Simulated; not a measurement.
All values below come from PBE-D3(BJ)/def2-TZVP. No frequencies were computed at this level.

Input for the program:
```yaml
crystal:
  periodic: [false, false, false]
  atoms:
    - { symbol: F, position_ang: [-0.566469, 1.420953, -0.402069] }
    - { symbol: Si, position_ang: [-0.001547, 0.000082, -0.000036] }
    - { symbol: F, position_ang: [-0.679679, -0.995332, -1.024209] }
    - { symbol: F, position_ang: [-0.699965, -0.322813, 1.381121] }
    - { symbol: Cl, position_ang: [1.947662, -0.10289, 0.045193] }
basis:
  gaussian: { orbitals: def2-tzvp }
hamiltonian:
  xc: pbe
  dispersion: d3bj
relax:
  max_steps: 150
```

Output:

```
Functional definition: PBE
976 factors; their error is unknown
mean field evaluation 1: about -28540.8302 eV, gradient 5.8e1 eV
mean field evaluation 2: about -28526.9809 eV, gradient 1.2e2 eV
mean field evaluation 4: about -28545.3264 eV, gradient 1.9e0 eV
mean field evaluation 8: about -28545.3328 eV, gradient 4.6e-2 eV
mean field evaluation 16: about -28545.3230 eV, gradient 3.2e-5 eV
mean field -28545.32298968 eV, -1049.0212711557 hartree, gradient 3.2e-5 eV, S^2 0.000000; 0 other end points of the search recorded, 0 dependent functions left out
reference -28545.32302007 eV, -1049.0212722728 hartree; 29, 29 occupied and 138, 138 virtual orbitals, 976 factors
relax step   1: F+E_penalty+E_count = -28545.41810668 eV  Δ(F+E_penalty+E_count) = +0.000e0 eV  max|allowed force component| = 2.167e0 eV/Å  Δτ_max = 0.0000 Å  (27 SCF iters, accepted)
these checks for a lower state are left out or cut short: starts, cluster_reference, orbital_swaps, neighbouring_geometries, increment
976 factors; their error is unknown
mean field -28545.41053358 eV, -1049.0244883349 hartree, gradient 1.0e-5 eV, S^2 0.000000; 0 other end points of the search recorded, 0 dependent functions left out
reference -28545.41056398 eV, -1049.0244894521 hartree; 29, 29 occupied and 138, 138 virtual orbitals, 976 factors
relax step   2: F+E_penalty+E_count = -28545.50516185 eV  Δ(F+E_penalty+E_count) = -8.706e-2 eV  max|allowed force component| = 8.551e-1 eV/Å  Δτ_max = 0.0321 Å  (29 SCF iters, accepted)
these checks for a lower state are left out or cut short: starts, cluster_reference, orbital_swaps, neighbouring_geometries, increment
976 factors; their error is unknown
mean field evaluation 32: about -28545.4399 eV, gradient 1.2e-5 eV
mean field -28545.43985047 eV, -1049.0255657107 hartree, gradient 1.2e-5 eV, S^2 0.000000; 0 other end points of the search recorded, 0 dependent functions left out
reference -28545.43988081 eV, -1049.0255668255 hartree; 29, 29 occupied and 138, 138 virtual orbitals, 976 factors
relax step   3: F+E_penalty+E_count = -28545.53460615 eV  Δ(F+E_penalty+E_count) = -2.944e-2 eV  max|allowed force component| = 1.167e-1 eV/Å  Δτ_max = 0.0371 Å  (29 SCF iters, accepted)
these checks for a lower state are left out or cut short: starts, cluster_reference, orbital_swaps, neighbouring_geometries, increment
976 factors; their error is unknown
mean field -28545.44033694 eV, -1049.0255835882 hartree, gradient 8.2e-6 eV, S^2 0.000000; 0 other end points of the search recorded, 0 dependent functions left out
reference -28545.44036729 eV, -1049.0255847034 hartree; 29, 29 occupied and 138, 138 virtual orbitals, 976 factors
relax step   4: F+E_penalty+E_count = -28545.53512616 eV  Δ(F+E_penalty+E_count) = -5.200e-4 eV  max|allowed force component| = 6.173e-2 eV/Å  Δτ_max = 0.0020 Å  (24 SCF iters, accepted)
these checks for a lower state are left out or cut short: starts, cluster_reference, orbital_swaps, neighbouring_geometries, increment
976 factors; their error is unknown
mean field -28545.44043166 eV, -1049.0255870691 hartree, gradient 6.5e-6 eV, S^2 0.000000; 0 other end points of the search recorded, 0 dependent functions left out
reference -28545.44046202 eV, -1049.0255881847 hartree; 29, 29 occupied and 138, 138 virtual orbitals, 976 factors
relax step   5: F+E_penalty+E_count = -28545.53525001 eV  Δ(F+E_penalty+E_count) = -1.239e-4 eV  max|allowed force component| = 7.065e-4 eV/Å  Δτ_max = 0.0012 Å  (23 SCF iters, accepted)
976 factors; their error is unknown
mean field evaluation 64: about -28545.4404 eV, gradient 1.6e-5 eV
mean field -28545.44043166 eV, -1049.0255870691 hartree, gradient 6.5e-6 eV, S^2 0.000000; 1 other end points of the search recorded, 0 dependent functions left out
reference -28545.44046202 eV, -1049.0255881847 hartree; 29, 29 occupied and 138, 138 virtual orbitals, 976 factors
Total energy: -28545.53528037 eV, -1049.0290726947 hartree
Atom 0 at    -0.538221     1.461803    -0.413252 Å, force    -0.000170    -0.000005     0.000000 eV/Å
Atom 1 at    -0.071585     0.003779    -0.001660 Å, force     0.000707    -0.000020     0.000012 eV/Å
Atom 2 at    -0.654884    -1.028034    -1.054331 Å, force    -0.000158     0.000012    -0.000005 eV/Å
Atom 3 at    -0.675788    -0.335043     1.424219 Å, force    -0.000158     0.000012    -0.000004 eV/Å
Atom 4 at     1.940481    -0.102506     0.045025 Å, force    -0.000222     0.000002    -0.000002 eV/Å
Dipole moment:     0.135765    -0.007175     0.003151 e Å
```

Cost: around 13 core-seconds (rough).
